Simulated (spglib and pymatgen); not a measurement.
```yaml
crystal:
  lattice:
    - [7.42424, -1.60461, 0.00000]
    - [7.42424, 1.60461, 0.00000]
    - [-7.41834, 0.00000, 7.52276]
  atoms:
    - { symbol: K, position: [0.50091, 0.50091, 0.99810] }
    - { symbol: Fe, position: [0.65058, 0.65058, 0.81463] }
    - { symbol: Sn, position: [0.34235, 0.34235, 0.16973] }
    - { symbol: Sn, position: [0.84026, 0.84026, 0.49213] }
    - { symbol: Sn, position: [0.16385, 0.16385, 0.52040] }
    - { symbol: O, position: [0.84824, 0.84824, 0.04653] }
    - { symbol: O, position: [0.15090, 0.15090, 0.94621] }
    - { symbol: O, position: [0.79921, 0.79921, 0.64889] }
    - { symbol: O, position: [0.20352, 0.20352, 0.36037] }
    - { symbol: O, position: [0.46115, 0.46115, 0.62706] }
    - { symbol: O, position: [0.53980, 0.53980, 0.37311] }
    - { symbol: O, position: [0.83467, 0.83467, 0.29205] }
    - { symbol: O, position: [0.16455, 0.16455, 0.71078] }
```

Task: Write the same structure as an XYZ file.

Result: 
```xyz
13
Lattice="7.4242 -1.6046 0.0000 7.4242 1.6046 0.0000 -7.4183 0.0000 7.5228" Properties=species:S:1:pos:R:3 pbc="T T T"
K      0.0335     0.0000     7.5085
Fe     3.6169     0.0000     6.1283
Sn     3.8243     0.0000     1.2768
Sn     8.8258     0.0000     3.7022
Sn    -1.4276     0.0000     3.9148
O     12.2499     0.0000     0.3500
O     -4.7787     0.0000     7.1181
O      7.0534     0.0000     4.8814
O      0.3486     0.0000     2.7110
O      2.1956     0.0000     4.7172
O      5.2473     0.0000     2.8068
O     10.2270     0.0000     2.1970
O     -2.8295     0.0000     5.3470
```

Coordinates from mp-1223574 of the Materials Project (computed, not measured). Worked out with spglib and pymatgen to 0.01 Å.
